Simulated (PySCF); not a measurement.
Gas-phase reaction: 2 GeI2 + H2O → GeI4 + GeO + H2

Method: PySCF energies plus ideal-gas RRHO corrections (1 bar). † marks an energy on the PBE0/def2-TZVP geometry and frequencies; other levels use their own. CCSD(T) freezes the core. All species are closed-shell singlets. I: scalar-relativistic def2 core potential, no spin-orbit coupling. Ge: all electrons, no relativistic terms. CCSD(T) isn't extrapolated to the basis-set limit. Warning, large T1 diagnostic: GeO (CCSD(T)/def2-SVP†).

```tsv
level	ΔH°(298 K), kJ
CCSD(T)/def2-SVP†	7
PBE/def2-SVP	51
PBE/def2-TZVP†	55
PBE0/def2-TZVP	(withheld)
LDA/def2-TZVP†	(withheld)
```

Problem. Some entries are withheld; supply them.

Solution. 
- PBE0/def2-TZVP, ΔH°(298 K), kJ: 59
- LDA/def2-TZVP†, ΔH°(298 K), kJ: 50
